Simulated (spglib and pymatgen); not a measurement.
Simulated powder pattern, Fe Kα, λ = 1.93735 Å (kinematic, ideal powder, no thermal factors, no anomalous dispersion; the 14 strongest lines at most, above 1 %, up to 2θ = 90°):

| 2θ (°) | I/Imax (%) |
|---|---|
| 29.14 | 61 |
| 29.51 | 46 |
| 30.11 | 79 |
| 31.71 | 70 |
| 33.91 | 38 |
| 34.08 | 83 |
| 34.50 | 57 |
| 38.30 | 100 |
| 38.68 | 49 |
| 41.11 | 100 |
| 41.57 | 64 |
| 53.40 | 53 |
| 57.83 | 48 |
| 58.30 | 36 |

Problem. To which candidate does the pattern belong?
(A) SnPbS2, Pmc2₁ (No. 26), a = 4.0999 Å, b = 4.4253 Å, c = 11.7017 Å, α = β = γ = 90.00°
(B) Rb3SbS4, Pnma (No. 62), a = 9.6199 Å, b = 11.1960 Å, c = 9.9153 Å, α = β = γ = 90.00°
(C) Sb2Pb2S5, Pnma (No. 62), a = 20.4587 Å, b = 4.0070 Å, c = 11.3782 Å, α = β = γ = 90.00°
(D) SnPbS2, R-3m, hexagonal axes (No. 166), a = b = 4.1929 Å, c = 20.5600 Å, α = β = 90.00°, γ = 120.00°

Solution. C, Sb2Pb2S5, Pnma (No. 62), a = 20.4587 Å, b = 4.0070 Å, c = 11.3782 Å, α = β = γ = 90.00°

Other candidates: SnPbS2, DFT-relaxed, Materials Project mp-1218952; SnPbS2, DFT-relaxed, Materials Project mp-1218951; Rb3SbS4, DFT-relaxed, Materials Project mp-17154.

Structure: Materials Project mp-504814, relaxed with DFT. Analysis: spglib and pymatgen, 0.01 Å.
